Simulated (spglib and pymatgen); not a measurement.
```cif
data_Bi9In3Se18
_chemical_formula_sum 'In3 Bi9 Se18'
_space_group_name_H-M_alt 'R3m :H'
_space_group_IT_number 160
_space_group_name_Hall 'R 3 -2"'
_cell_length_a 4.15657
_cell_length_b 4.15657
_cell_length_c 58.58680
_cell_angle_alpha 90.000
_cell_angle_beta 90.000
_cell_angle_gamma 120.000
loop_
_atom_site_label
_atom_site_type_symbol
_atom_site_symmetry_multiplicity
_atom_site_Wyckoff_symbol
_atom_site_fract_x
_atom_site_fract_y
_atom_site_fract_z
_atom_site_occupancy
In1 In 3 a 0.00000 0.00000 0.80000 1
Bi1 Bi 3 a 0.00000 0.00000 0.30003 1
Bi2 Bi 3 a 0.00000 0.00000 0.70040 1
Bi3 Bi 3 a 0.00000 0.00000 0.19823 1
Se1 Se 3 a 0.00000 0.00000 0.39417 1
Se2 Se 3 a 0.00000 0.00000 0.89200 1
Se3 Se 3 a 0.00000 0.00000 0.11123 1
Se4 Se 3 a 0.00000 0.00000 0.60607 1
Se5 Se 3 a 0.00000 0.00000 0.00003 1
Se6 Se 3 a 0.00000 0.00000 0.49767 1
```

Task: Decompose the zone-centre vibrations into irreducible representations and say which are IR or Raman active.

Result: Point group 3m, 10 atoms in the primitive cell, 30 modes. Γ = 10A1 + 10E. Acoustic: A1 + E. IR active: 9A1 + 9E. Raman active: 9A1 + 9E. Silent: none. (Labels as in phonopy's character tables, standard setting.)

Task: Which tensor components does the point group allow?

Result: 
| Property | Value |
|---|---|
| Point group | 3m |
| Centre of inversion | no |
| Chiral (Sohncke) group | no |
| Spontaneous polarisation | allowed, components z |
| Dielectric tensor | 2 independent; non-zero ε11, ε22, ε33 |
| Piezoelectric tensor | 4 independent; non-zero d15, d16, d21, d22, d24, d31, d32, d33 |
| Elastic tensor | 6 independent; non-zero C11, C12, C13, C14, C22, C23, C24, C33, C44, C55, C56, C66 |

(Cartesian frame: a along x, b in the xy plane; Voigt indices.)

Coordinates from mp-1223998 of the Materials Project (computed, not measured). (spglib and pymatgen; tolerance 0.01 Å.)
